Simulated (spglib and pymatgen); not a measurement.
Space group Cmce (No. 64); a = 16.749 Å, b = 5.652 Å, c = 5.633 Å, α = β = γ = 90.00°

| atom | site | symmetry | x | y | z |
|---|---|---|---|---|---|
| Zn | 8d | 2.. | 0.3635 | 0.0000 | 0.0000 |
| Au | 8f | m.. | 0.0000 | 0.1800 | 0.3191 |
| Au | 8d | 2.. | 0.1189 | 0.0000 | 0.0000 |
| Au | 8e | .2. | 0.2500 | 0.2531 | 0.2500 |

Question: Which lines does a powder of this crystal give with Co Kα radiation (λ = 1.79026 Å)?

Answer: Simulated powder pattern, Co Kα, λ = 1.79026 Å (kinematic, ideal powder, no thermal factors, no anomalous dispersion; the 30 strongest lines at most, above 1 %, up to 2θ = 90°):

| 2θ (°) | d (Å) | I/Imax (%) | hkl |
|---|---|---|---|
| 24.69 | 4.187 | 11 | (400) |
| 26.67 | 3.881 | 8.5 | (111) |
| 32.01 | 3.246 | 13 | (311) |
| 40.84 | 2.565 | 22 | (511) |
| 41.51 | 2.526 | 6.1 | (021) |
| 42.09 | 2.493 | 13 | (112) |
| 43.45 | 2.418 | 14 | (221) |
| 44.93 | 2.342 | 100 | (420) |
| 45.04 | 2.337 | 100 | (402) |
| 45.86 | 2.297 | 10 | (312) |
| 48.90 | 2.163 | 7.8 | (421) |
| 50.63 | 2.094 | 43 | (800) |
| 52.77 | 2.014 | 6.9 | (512) |
| 53.32 | 1.995 | 54 | (022) |
| 54.94 | 1.941 | 4.1 | (222) |
| 57.10 | 1.873 | 6.3 | (621) |
| 60.51 | 1.777 | 8.1 | (131) |
| 60.69 | 1.772 | 8.1 | (113) |
| 62.10 | 1.735 | 4.3 | (712) |
| 64.11 | 1.687 | 3.8 | (911) |
| 66.94 | 1.623 | 3.3 | (622) |
| 76.60 | 1.444 | 36 | (822) |
| 78.62 | 1.413 | 5.6 | (040) |
| 78.94 | 1.408 | 5.6 | (004) |
| 82.19 | 1.362 | 3.5 | (114) |
| 82.88 | 1.353 | 4.0 | (241) |
| 84.82 | 1.327 | 3.3 | (314) |
| 87.56 | 1.294 | 6.3 | (333) |
| 87.98 | 1.289 | 6.1 | (931) |
| 88.14 | 1.287 | 6.1 | (913) |

The structure is the DFT-relaxed one (GGA, GGA+U or r2SCAN) of Materials Project entry mp-1755. Worked out with spglib and pymatgen to 0.01 Å.
